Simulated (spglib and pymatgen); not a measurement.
```yaml
crystal:
  lattice:
    - [0.00000, 6.68668, 6.68668]
    - [6.68668, 0.00000, 6.68668]
    - [6.68668, 6.68668, 0.00000]
  atoms:
    - { symbol: Tm, position: [0.34551, 0.34551, 0.96347] }
    - { symbol: Tm, position: [0.34551, 0.34551, 0.34551] }
    - { symbol: Tm, position: [0.96347, 0.34551, 0.34551] }
    - { symbol: Tm, position: [0.34551, 0.96347, 0.34551] }
    - { symbol: Tm, position: [0.81286, 0.18714, 0.81286] }
    - { symbol: Tm, position: [0.18714, 0.81286, 0.18714] }
    - { symbol: Tm, position: [0.81286, 0.18714, 0.18714] }
    - { symbol: Tm, position: [0.18714, 0.81286, 0.81286] }
    - { symbol: Tm, position: [0.18714, 0.18714, 0.81286] }
    - { symbol: Tm, position: [0.81286, 0.81286, 0.18714] }
    - { symbol: Tm, position: [0.93632, 0.56368, 0.93632] }
    - { symbol: Tm, position: [0.56368, 0.93632, 0.56368] }
    - { symbol: Tm, position: [0.93632, 0.56368, 0.56368] }
    - { symbol: Tm, position: [0.56368, 0.93632, 0.93632] }
    - { symbol: Tm, position: [0.56368, 0.56368, 0.93632] }
    - { symbol: Tm, position: [0.93632, 0.93632, 0.56368] }
    - { symbol: Mg, position: [0.57893, 0.57893, 0.26321] }
    - { symbol: Mg, position: [0.57893, 0.57893, 0.57893] }
    - { symbol: Mg, position: [0.26321, 0.57893, 0.57893] }
    - { symbol: Mg, position: [0.57893, 0.26321, 0.57893] }
    - { symbol: Ni, position: [0.14185, 0.14185, 0.57445] }
    - { symbol: Ni, position: [0.14185, 0.14185, 0.14185] }
    - { symbol: Ni, position: [0.57445, 0.14185, 0.14185] }
    - { symbol: Ni, position: [0.14185, 0.57445, 0.14185] }
```

**Question.** Give the reciprocal lattice vectors (with 2π) and the volume of the Brillouin zone.

**Answer.** rows in 1/Å:
```
-0.4698   0.4698   0.4698
 0.4698  -0.4698   0.4698
 0.4698   0.4698  -0.4698
```

Zone volume 0.4148 Å⁻³.

**Question.** How many irreducible k-points remain of a Γ-centred 6×6×6 mesh, with time reversal?

**Answer.** 16 of 216.

**Question.** Give a standard band path and its points in this reciprocal basis.

**Answer.** This is not unique; one that fits is the path of Hinuma et al. (seekpath, lattice type cF2): Γ–X, X–U, K–Γ, Γ–L, L–W, W–X.

```csv
point,k1,k2,k3
Γ,0.0000,0.0000,0.0000
X,0.5000,0.0000,0.5000
U,0.6250,0.2500,0.6250
K,0.3750,0.3750,0.7500
L,0.5000,0.5000,0.5000
W,0.5000,0.2500,0.7500
```

Coordinates from mp-1208029 of the Materials Project (computed, not measured). Worked out with spglib and pymatgen to 0.01 Å.
